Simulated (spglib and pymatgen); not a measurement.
A powder of Zr6CoBi2 is hexagonal.

Simulated powder pattern, Cu Kα, λ = 1.54184 Å (kinematic, ideal powder, no thermal factors, no anomalous dispersion; the 18 strongest lines at most, above 1 %, up to 2θ = 90°):

```
2θ (°)  I/Imax (%)
------  ----------
12.92           10
22.48           35
24.29           15
33.33          100
34.64           52
35.89           68
39.46           50
42.76           47
45.89           11
49.76           19
52.59          8.8
54.39          9.4
62.05           19
62.09           17
64.52           26
65.29           23
67.69           28
83.45           16
```

Assign Miller indices and find the cell.

Centring P, a = b = 7.910 Å, c = 3.665 Å, α = β = 90.00°, γ = 120.00°. Lines: 12.92° (1 0 -1 0), 22.48° (1 1 -2 0), 24.29° (0001), 33.33° (1 1 -2 1), 34.64° (2 1 -3 0), 35.89° (2 0 -2 1), 39.46° (3 0 -3 0), 42.76° (2 1 -3 1), 45.89° (2 2 -4 0), 49.76° (0002), 52.59° (2 2 -4 1), 54.39° (3 1 -4 1), 62.05° (2 1 -3 2), 62.09° (4 1 -5 0), 64.52° (3 2 -5 1), 65.29° (3 0 -3 2), 67.69° (4 1 -5 1), 83.45° (4 1 -5 2). The structure behind the pattern has space group P-62m (No. 189); the lines alone need not fix it.

Structure: Materials Project mp-1206046, relaxed with DFT. (spglib and pymatgen; tolerance 0.01 Å.)
